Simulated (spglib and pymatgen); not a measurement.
Simulated powder pattern, Fe Kα, λ = 1.93735 Å (kinematic, ideal powder, no thermal factors, no anomalous dispersion; the 14 strongest lines at most, above 1 %, up to 2θ = 90°):

```json
[
 {"2θ (°)": "24.47", "I/Imax (%)": "74"},
 {"2θ (°)": "40.41", "I/Imax (%)": "100"},
 {"2θ (°)": "40.66", "I/Imax (%)": "52"},
 {"2θ (°)": "47.60", "I/Imax (%)": "13"},
 {"2θ (°)": "48.02", "I/Imax (%)": "26"},
 {"2θ (°)": "58.11", "I/Imax (%)": "17"},
 {"2θ (°)": "58.85", "I/Imax (%)": "31"},
 {"2θ (°)": "64.34", "I/Imax (%)": "11"},
 {"2θ (°)": "64.69", "I/Imax (%)": "5.3"},
 {"2θ (°)": "73.32", "I/Imax (%)": "21"},
 {"2θ (°)": "73.82", "I/Imax (%)": "41"},
 {"2θ (°)": "79.27", "I/Imax (%)": "7.7"},
 {"2θ (°)": "87.38", "I/Imax (%)": "21"},
 {"2θ (°)": "88.02", "I/Imax (%)": "10"}
]
```

Problem. To which candidate does the pattern belong?
A) Sr2MgWO6, I4/m (No. 87), a = b = 5.5769 Å, c = 7.9790 Å, α = β = γ = 90.00°
B) Ba2MgWO6, Fm-3m (No. 225), a = b = c = 8.2364 Å, α = β = γ = 90.00°
C) Sr3MgTa2O9, P-3m1 (No. 164), a = b = 5.7203 Å, c = 7.0327 Å, α = β = 90.00°, γ = 120.00°
D) Ba2SrWO6, R-3, hexagonal axes (No. 148), a = b = 6.2177 Å, c = 14.9048 Å, α = β = 90.00°, γ = 120.00°

Solution. A, Sr2MgWO6, I4/m (No. 87), a = b = 5.5769 Å, c = 7.9790 Å, α = β = γ = 90.00°

Other candidates: Ba2SrWO6, DFT-relaxed, Materials Project mp-19078; Sr3MgTa2O9, DFT-relaxed, Materials Project mp-1103508; Ba2MgWO6, DFT-relaxed, Materials Project mp-18986.

Coordinates from mp-19420 of the Materials Project (computed, not measured). Worked out with spglib and pymatgen to 0.01 Å.
